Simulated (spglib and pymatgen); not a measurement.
## V(MoS$_{2}$)$_{2}$ structure problem

```
V(MoS2)2
1.0
    6.40113    -1.61349     0.00000
    6.40113     1.61349     0.00000
   -2.48865     0.00000     5.50591
V Mo S
1 2 4
Cartesian
  0.00000   0.00000   0.00000
  2.52493   0.00000   1.73695
  7.78867   0.00000   3.76896
 10.06801   0.00000   3.08204
  0.24558   0.00000   2.42387
  5.72834   0.00000   5.35439
  4.58526   0.00000   0.15152
```

Compute the reciprocal basis b1, b2, b3 (a_i·b_j = 2π δ_ij).

rows in 1/Å:
```
 0.4908  -1.9471   0.2218
 0.4908   1.9471   0.2218
 0.0000   0.0000   1.1412
```

Zone volume 2.181 Å⁻³.

How many irreducible k-points remain of a Γ-centred 8×8×4 mesh, with time reversal?

78 of 256.

Structure: Materials Project mp-555370, relaxed with DFT. By spglib and pymatgen, symprec 0.01 Å.
